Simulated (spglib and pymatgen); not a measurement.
```
KHg3
1.0
   -2.54976     2.54976     4.57066
    2.54976    -2.54976     4.57066
    2.54976     2.54976    -4.57066
K Hg
1 3
Direct
  0.00000   0.00000   0.00000
  0.75000   0.25000   0.50000
  0.25000   0.75000   0.50000
  0.50000   0.50000   0.00000
```

**Question.** Compute the reciprocal basis b1, b2, b3 (a_i·b_j = 2π δ_ij).

**Answer.** rows in 1/Å:
```
0.0000  1.2321  0.6873
1.2321  0.0000  0.6873
1.2321  1.2321  0.0000
```

Zone volume 2.087 Å⁻³.

**Question.** How many irreducible k-points remain of a Γ-centred 12×12×12 mesh, with time reversal?

**Answer.** 163 of 1728.

Structure: Materials Project mp-1185042, relaxed with DFT. (spglib and pymatgen; tolerance 0.01 Å.)
